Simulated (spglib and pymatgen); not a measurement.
This cell was written in a non-standard basis with a shifted origin.

```yaml
crystal:
  lattice:
    - [0.65989, 11.02515, 3.47036]
    - [-5.81781, 1.49265, -9.89736]
    - [-4.97957, 6.84385, -0.14762]
  atoms:
    - { symbol: Ge, position: [0.63471, 0.49963, 0.92232] }
    - { symbol: Ge, position: [0.35141, 0.99963, 0.70562] }
    - { symbol: Ge, position: [0.06533, 0.21355, 0.77778] }
    - { symbol: Ge, position: [0.34863, 0.71355, 0.99448] }
    - { symbol: Ho, position: [0.15404, 0.82146, 0.33326] }
    - { symbol: Ho, position: [0.47574, 0.32146, 0.51156] }
    - { symbol: Ho, position: [0.85002, 0.35659, 0.85005] }
    - { symbol: Ho, position: [0.90194, 0.56936, 0.33326] }
    - { symbol: Ho, position: [0.79810, 0.14382, 0.36684] }
    - { symbol: Ho, position: [0.22364, 0.06936, 0.51156] }
    - { symbol: Ho, position: [0.85002, 0.85659, 0.35005] }
    - { symbol: Ho, position: [0.47640, 0.64382, 0.18854] }
    - { symbol: Ho, position: [0.22430, 0.39172, 0.18854] }
    - { symbol: Ho, position: [0.54600, 0.89172, 0.36684] }
    - { symbol: Sb, position: [0.05417, 0.06074, 0.35005] }
    - { symbol: Sb, position: [0.05417, 0.56074, 0.85005] }
    - { symbol: Sb, position: [0.64587, 0.15244, 0.85005] }
    - { symbol: Sb, position: [0.64587, 0.65244, 0.35005] }
```

Task: Determine the space group and list the independent atoms.

Result: Orthorhombic, point group mmm, Pearson symbol oS36; the primitive cell holds 18 atoms. Sites, in one of the equivalent choices of origin:

Space group Cmce (No. 64); a = 14.9869 Å, b = 7.8752 Å, c = 7.8979 Å, α = 90.00°, β = 90.00°, γ = 90.00°

```csv
atom,site,symmetry,x,y,z
Ho,16g,1,0.1261,0.3388,0.1608
Ho,4a,2/m..,0.0000,0.0000,0.0000
Ge,8f,m..,0.0000,0.1430,0.3584
Sb,8d,2..,0.2042,0.0000,0.0000
```

Coordinates from mp-1212216 of the Materials Project (computed, not measured). (spglib and pymatgen; tolerance 0.01 Å.)
